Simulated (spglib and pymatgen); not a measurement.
Sc(P₂Ru₃)₂ in P-6m2

Space group P-6m2 (No. 187); a = b = 6.892 Å, c = 3.653 Å, α = β = 90.00°, γ = 120.00°

| atom | site | symmetry | x | y | z |
|---|---|---|---|---|---|
| Sc | 1a | -6m2 | 0.0000 | 0.0000 | 0.0000 |
| P | 3k | mm2 | 0.1859 | 0.3718 | 0.5000 |
| P | 1e | -6m2 | 0.6667 | 0.3333 | 0.0000 |
| Ru | 3k | mm2 | 0.3933 | 0.1966 | 0.5000 |
| Ru | 3j | mm2 | 0.0716 | 0.5358 | 0.0000 |

The cell is strained by +2 % along [110]; perpendicular directions and fractional coordinates are kept.

**Question.** Give the symmetry of the changed crystal and its independent sites.

**Answer.** Orthorhombic, point group mm2 (order 4, from 12), Pearson symbol oS22. (No energy is implied.) Sites in one of the equivalent settings:

Space group Amm2 (No. 38); a = 3.6529 Å, b = 7.0299 Å, c = 11.9375 Å, α = β = γ = 90.00°

```json
[
 {"atom": "Sc", "site": "2a", "symmetry": "mm2", "x": "0.0000", "y": "0.0000", "z": "0.0000"},
 {"atom": "P", "site": "4e", "symmetry": "m..", "x": "0.5000", "y": "0.2212", "z": "0.4071"},
 {"atom": "P", "site": "2b", "symmetry": "mm2", "x": "0.5000", "y": "0.5000", "z": "0.6859"},
 {"atom": "P", "site": "2a", "symmetry": "mm2", "x": "0.0000", "y": "0.0000", "z": "0.6667"},
 {"atom": "Ru", "site": "4e", "symmetry": "m..", "x": "0.5000", "y": "0.2949", "z": "0.0983"},
 {"atom": "Ru", "site": "2b", "symmetry": "mm2", "x": "0.5000", "y": "0.5000", "z": "0.3034"},
 {"atom": "Ru", "site": "4d", "symmetry": "m..", "x": "0.0000", "y": "0.1963", "z": "0.2679"},
 {"atom": "Ru", "site": "2a", "symmetry": "mm2", "x": "0.0000", "y": "0.0000", "z": "0.4642"}
]
```

Coordinates from mp-1102487 of the Materials Project (computed, not measured). By spglib and pymatgen, symprec 0.01 Å.
